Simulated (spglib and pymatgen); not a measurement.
Space group P6₃/mcm (No. 193); a = 8.492 Å, b = 8.492 Å, c = 6.478 Å, α = 90.00°, β = 90.00°, γ = 120.00°

```json
[
 {"atom": "Tb", "site": "4d", "symmetry": "3.2", "x": "0.3333", "y": "0.6667", "z": "0.0000"},
 {"atom": "Tb", "site": "6g", "symmetry": "m2m", "x": "0.2235", "y": "0.2235", "z": "0.2500"},
 {"atom": "Si", "site": "6g", "symmetry": "m2m", "x": "0.5899", "y": "0.5899", "z": "0.2500"},
 {"atom": "C", "site": "2b", "symmetry": "-3.m", "x": "0.0000", "y": "0.0000", "z": "0.0000"}
]
```

Q: List all atoms of the conventional cell.

A: 18 atoms, in fractional coordinates:

```
atom       x       y       z
----  ------  ------  ------
Tb    0.3333  0.6667  0.0000
Tb    0.3333  0.6667  0.5000
Tb    0.6667  0.3333  0.0000
Tb    0.6667  0.3333  0.5000
Tb    0.0000  0.2235  0.7500
Tb    0.0000  0.7765  0.2500
Tb    0.2235  0.0000  0.7500
Tb    0.2235  0.2235  0.2500
Tb    0.7765  0.0000  0.2500
Tb    0.7765  0.7765  0.7500
Si    0.0000  0.4101  0.2500
Si    0.0000  0.5899  0.7500
Si    0.4101  0.0000  0.2500
Si    0.4101  0.4101  0.7500
Si    0.5899  0.0000  0.7500
Si    0.5899  0.5899  0.2500
C     0.0000  0.0000  0.0000
C     0.0000  0.0000  0.5000
```

Structure: Materials Project mp-1105676, relaxed with DFT. Worked out with spglib and pymatgen to 0.01 Å.
